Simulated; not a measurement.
Species: H$_{12}$F$_{2}$Ge$_{6}$, SMILES `[F][GeH2][GeH2][GeH2][GeH2][GeH2][GeH2][F]` (charge 0, multiplicity 1).

Problem. Give a relaxed geometry from PBE-D3(BJ)/def2-SVP.

Solution. This is not unique; one that fits is the end point of this relaxation, one of several conformers (outside a Z-matrix the atoms follow the SMILES, hydrogens last).
Z-matrix (Å, degrees):
```
Ge
H 1 1.5545
H 1 1.5546 2 107.62
Ge 1 2.4427 2 109.23 3 -118.32
H 4 1.5543 1 109.45 2 -64.00
H 4 1.5544 5 107.71 1 118.72
Ge 1 2.4450 2 109.30 3 118.88
H 7 1.5522 1 109.26 2 60.40
H 7 1.5523 8 108.41 1 -119.26
Ge 7 2.4394 8 109.51 9 -119.60
F 10 1.7703 7 108.38 8 56.28
H 10 1.5542 11 106.00 7 121.01
H 10 1.5543 12 110.82 11 -114.60
Ge 4 2.4451 5 109.57 6 119.17
H 14 1.5523 4 109.21 5 59.89
H 14 1.5524 15 108.35 4 -118.87
Ge 14 2.4392 15 109.55 16 -119.29
F 17 1.7704 14 108.20 15 59.68
H 17 1.5542 18 106.01 14 121.14
H 17 1.5542 19 110.84 18 -114.59
```
